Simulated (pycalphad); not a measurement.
An equivalent pycalphad script:

```python
from pycalphad import Database, equilibrium, calculate, variables as v
import numpy as np
db = Database('COST507.tdb')
comps = ['W', 'TI', 'VA']
phases = ['BCC_A2', 'HCP_A3', 'LIQUID']
eq = equilibrium(db, comps, phases, {v.X('TI'): 0.0696, v.T: np.arange(3850, 499, -75), v.P: 101325, v.N: 1}, output=['HM', 'SM'])
```

Computed with pycalphad from the COST 507 light-alloy database (1999), at 1 atm. No gas phase is included, though pure Ti would boil below 3850 K. The database dates from 1999; later assessments differ in places, in temperatures and in the compounds included. Phase fractions are per mole of atoms. Diffusion is slow at the low end, where real alloys seldom reach equilibrium.

Results at three of the temperatures:

```
T = 3700.00 K, P = 101325 Pa, N = 1 mol of atoms
G = -292194 J/mol, H = 170190 J/mol, S = 124.97 J/(mol K)  (SER reference)
chemical potentials (J/mol): W -285888, Ti -376488
phase             fraction       x(W)      x(Ti)
LIQUID              1.0000     0.9304     0.0696
```

```
T = 3100.00 K, P = 101325 Pa, N = 1 mol of atoms
G = -225957 J/mol, H = 89072 J/mol, S = 101.62 J/(mol K)  (SER reference)
chemical potentials (J/mol): W -222960, Ti -266019
phase             fraction       x(W)      x(Ti)
BCC_A2              1.0000     0.9304     0.0696
```

```
T = 2350.00 K, P = 101325 Pa, N = 1 mol of atoms
G = -153729 J/mol, H = 59806 J/mol, S = 90.87 J/(mol K)  (SER reference)
chemical potentials (J/mol): W -151673, Ti -181219
phase             fraction       x(W)      x(Ti)
BCC_A2              1.0000     0.9304     0.0696
```

Changes of the phase set, refined by bisection:

```json
[
 {"T (K)": "3593.0", "phases above": "LIQUID", "phases below": "BCC_A2 + LIQUID"},
 {"T (K)": "3312.4", "phases above": "BCC_A2 + LIQUID", "phases below": "BCC_A2"}
]
```

BCC_A2 is bcc.
